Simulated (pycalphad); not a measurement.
CALPHAD calculation (pycalphad, COST 507 light-alloy database (1999)), 1 atm. These are 1990s assessments: newer ones move some temperatures and phases. Diffusion is slow at the low end, where real alloys seldom reach equilibrium.

Molar enthalpy of Li-94.99Mg (wt.%) in equilibrium (SER reference):

| T (°C) | H (kJ/mol) | phases |
|---|---|---|
| 877 | 31.61 | LIQUID |
| 837 | 30.27 | LIQUID |
| 797 | 28.93 | LIQUID |
| 757 | 27.59 | LIQUID |
| 717 | 26.25 | LIQUID |
| 677 | 24.92 | LIQUID |
| 637 | 23.58 | LIQUID |
| 617 | 22.92 | LIQUID |
| 597 | 15.08 | HCP_A3 |
| 577 | 14.47 | HCP_A3 |
| 557 | 13.85 | HCP_A3 |
| 517 | 12.64 | HCP_A3 |
| 477 | 11.44 | HCP_A3 |
| 437 | 10.25 | HCP_A3 |
| 397 | 9.09 | HCP_A3 |
| 357 | 7.93 | HCP_A3 |
| 317 | 6.79 | HCP_A3 |
| 277 | 5.67 | HCP_A3 |
| 237 | 4.56 | HCP_A3 |
| 197 | 3.45 | HCP_A3 |
| 157 | 2.37 | HCP_A3 |
| 117 | 1.31 | HCP_A3 |
| 77 | 0.27 | HCP_A3 |

Cooling from 617 °C to 597 °C, across the freezing range, releases 7.8 kJ/mol, or 363 J/g. The slope is 33 J/(mol K) in the liquid and 31 J/(mol K) just below the solidus, where it includes any heat of precipitation. Liquidus 614 °C, solidus 597 °C. Changes were sought between steps of 20 K, so a narrower field can be missed.

HCP_A3 is hcp.
